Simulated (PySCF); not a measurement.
Gas-phase reaction: BCl2NH2 + BHF2 + ClF → BCl3.NH3 + BF3

Method: PySCF energies plus ideal-gas RRHO corrections (1 bar). † marks an energy on the PBE0/def2-TZVP geometry and frequencies; other levels use their own. CCSD(T) freezes the core. 6-31G* has spherical d functions here. All species are closed-shell singlets. B3LYP is the form with VWN-RPA correlation. Adducts (BCl3.NH3) have no counterpoise correction, and HF, PBE, BLYP, B3LYP and PBE0 lack dispersion. BCl2NH2, BCl3.NH3: computed as isolated molecules; such fragments, hydroxides, amides, oligomers or adducts are transient or little studied in the gas. CCSD(T) isn't extrapolated to the basis-set limit.

| level | ΔH°(298 K), kJ |
|---|---|
| B3LYP/6-31G* | -468 |
| CCSD(T)/def2-TZVPP† | -485 |
| PBE0/def2-SVP† | (withheld) |
| LDA/def2-TZVP† | (withheld) |
| ωB97X-V/def2-TZVP† | -474 |

Fill in the missing entries.


- PBE0/def2-SVP†, ΔH°(298 K), kJ: -518
- LDA/def2-TZVP†, ΔH°(298 K), kJ: -504
